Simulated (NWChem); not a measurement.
CH₆AlOP; SMILES [CH3][Al]([OH])[PH2]

Program: NWChem. Pople sets run with spherical d functions. Each level has its own optimisation; frequencies are unscaled. One conformer.

```csv
level,r Al–C (Å),r Al–O (Å),r Al–P (Å),r C–H (Å),highest harmonic frequency (cm⁻¹),lowest (cm⁻¹),zero-point energy (kcal/mol),dipole (D)
Hartree-Fock/6-31G*,1.962,1.700,2.354,1.088,4171,24,44.6,0.92
Hartree-Fock/STO-3G,1.896,1.674,2.211,1.083,4249,26,52.2,0.72
PBE0/def2-SVP,1.946,1.708,2.343,1.102,3990,38,41.7,0.85
```
